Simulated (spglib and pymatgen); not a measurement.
Space group P-1 (No. 2); a = 6.198 Å, b = 7.415 Å, c = 7.522 Å, α = 93.15°, β = 113.76°, γ = 92.41°

```
atom  site  symmetry       x       y       z
----  ----  --------  ------  ------  ------
Hg      2i         1  0.9537  0.2798  0.1539
Hg      2i         1  0.4358  0.0596  0.2314
Te      2i         1  0.4761  0.5220  0.2432
Te      2i         1  0.0039  0.8449  0.3253
O       2i         1  0.7450  0.5440  0.0123
O       2i         1  0.2709  0.4416  0.3565
O       2i         1  0.6414  0.3037  0.2805
O       2i         1  0.2217  0.8183  0.1955
O       2i         1  0.2005  0.0131  0.8628
O       2i         1  0.2013  0.0437  0.4816
```

Task: List the spots of the zero-order Laue zone for the beam along [011].

Result: one of each Friedel pair, out to 0.71 1/Å (kinematic intensities, thin crystal, no double diffraction; above 0.5 % of the strongest):

| hkl | g (1/Å) | d (Å) | I (%) |
|---|---|---|---|
| 1 1 -1 | 0.224 | 4.466 | 2.3 |
| 1 -1 1 | 0.292 | 3.425 | 16 |
| 200 | 0.353 | 2.829 | 67 |
| 1 2 -2 | 0.377 | 2.654 | 53 |
| 2 2 -2 | 0.448 | 2.233 | 12 |
| 1 -2 2 | 0.461 | 2.171 | 32 |
| 3 1 -1 | 0.515 | 1.943 | 8.3 |
| 1 3 -3 | 0.554 | 1.806 | 4.5 |
| 3 2 -2 | 0.567 | 1.763 | 100 |
| 0 3 -3 | 0.573 | 1.746 | 30 |
| 2 -2 2 | 0.584 | 1.712 | 0.5 |
| 2 3 -3 | 0.590 | 1.696 | 6.8 |
| 3 -1 1 | 0.608 | 1.643 | 7.4 |
| 1 -3 3 | 0.642 | 1.558 | 9.7 |
| 4 1 -1 | 0.683 | 1.465 | 3.1 |
| 400 | 0.707 | 1.415 | 21 |

Structure: Materials Project mp-28318, relaxed with DFT. (spglib and pymatgen; tolerance 0.01 Å.)
